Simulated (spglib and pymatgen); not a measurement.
## Pr(CuSn)$_{2}$ in P4/nmm

Space group P4/nmm, origin choice 1 (No. 129); a = b = 4.4468 Å, c = 10.6428 Å, α = β = γ = 90.00°

```json
[
 {"atom": "Pr", "site": "2c", "symmetry": "4mm", "x": "0.0000", "y": "0.5000", "z": "0.2397"},
 {"atom": "Cu", "site": "2a", "symmetry": "-4m2", "x": "0.0000", "y": "0.0000", "z": "0.0000"},
 {"atom": "Cu", "site": "2c", "symmetry": "4mm", "x": "0.5000", "y": "0.0000", "z": "0.3639"},
 {"atom": "Sn", "site": "2b", "symmetry": "-4m2", "x": "0.5000", "y": "0.5000", "z": "0.5000"},
 {"atom": "Sn", "site": "2c", "symmetry": "4mm", "x": "0.5000", "y": "0.0000", "z": "0.1260"}
]
```

Problem. Do the factor-group analysis of the Γ-point phonons.

Solution. Point group 4/mmm, 10 atoms in the primitive cell, 30 modes. Γ = 3A1g + 2B1g + 5Eg + 5A2u + 5Eu. Acoustic: A2u + Eu. IR active: 4A2u + 4Eu. Raman active: 3A1g + 2B1g + 5Eg. Silent: none. (Labels as in phonopy's character tables, standard setting.)

Coordinates from mp-1095111 of the Materials Project (computed, not measured). Worked out with spglib and pymatgen to 0.01 Å.
